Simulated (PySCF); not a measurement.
Gas-phase reaction: 4 Al(CH3)F2 + H2 + 3 C2H4 → 4 Al(CH3)2F + 2 CHF2

Computed with PySCF and rigid-rotor harmonic-oscillator thermochemistry at 1 bar. † marks an energy on the PBE0/def2-TZVP geometry and frequencies; other levels use their own. CCSD(T) freezes the core. 6-31G* has spherical d functions here. Open shells (unrestricted): CHF2 (multiplicity 2); the rest are closed-shell singlets. B3LYP is the form with VWN-RPA correlation. Methyl groups turn as free rotors in Al(CH3)F2, Al(CH3)2F. Al(CH3)F2, Al(CH3)2F, CHF2: computed as isolated molecules; such fragments, hydroxides, amides, oligomers or adducts are transient or little studied in the gas. CCSD(T) isn't extrapolated to the basis-set limit; its ΔH°(298 K) is 841.3 kJ in def2-SVP and 878.0 kJ in def2-TZVPP. The harmonic model lacks anharmonicity and excited electronic states, which grow with temperature; levels with a mode under 35 cm⁻¹ are left out.

ΔH° and ΔS° at 298 K: B3LYP/6-31G* 805 kJ, -183 J/K; B3LYP/def2-TZVP† 859 kJ, -182 J/K; CCSD(T)/def2-TZVPP† 878 kJ, -182 J/K.

With the heat capacities included, give log10 K (1 bar) at 500, 600, 1000, 2000, 2500 K from B3LYP/6-31G*, B3LYP/def2-TZVP†, CCSD(T)/def2-TZVPP†.


```csv
T (K),B3LYP/6-31G*,B3LYP/def2-TZVP†,CCSD(T)/def2-TZVPP†
500,-93.7,-99.3,-101.2
600,-79.7,-84.3,-85.9
1000,-51.7,-54.4,-55.3
2000,-30.5,-31.7,-32.2
2500,-26.2,-27.2,-27.5
```
